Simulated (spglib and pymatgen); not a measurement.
**GdAl₂: a form to analyse**

```
GdAl2
1.0
    0.00000     3.94219     3.94219
    3.94219     0.00000     3.94219
    3.94219     3.94219     0.00000
Gd Al
2 4
Cartesian
  0.00000   0.00000   0.00000
  1.97110   1.97110   1.97110
  4.92774   4.92774   4.92774
  4.92774   2.95665   2.95665
  2.95665   2.95665   4.92774
  2.95665   4.92774   2.95665
```

Problem. Give the reciprocal lattice vectors (with 2π) and the volume of the Brillouin zone.

Solution. rows in 1/Å:
```
-0.7969   0.7969   0.7969
 0.7969  -0.7969   0.7969
 0.7969   0.7969  -0.7969
```

Zone volume 2.024 Å⁻³.

Problem. How many irreducible k-points remain of a Γ-centred 6×6×6 mesh, with time reversal?

Solution. 16 of 216.

Problem. Which high-symmetry points and path would a band plot use?

Solution. One answer among several that fit: the path of Hinuma et al. (seekpath, lattice type cF2): Γ–X, X–U, K–Γ, Γ–L, L–W, W–X.

```tsv
point	k1	k2	k3
Γ	0.0000	0.0000	0.0000
X	0.5000	0.0000	0.5000
U	0.6250	0.2500	0.6250
K	0.3750	0.3750	0.7500
L	0.5000	0.5000	0.5000
W	0.5000	0.2500	0.7500
```

Coordinates from mp-19923 of the Materials Project (computed, not measured). Worked out with spglib and pymatgen to 0.01 Å.
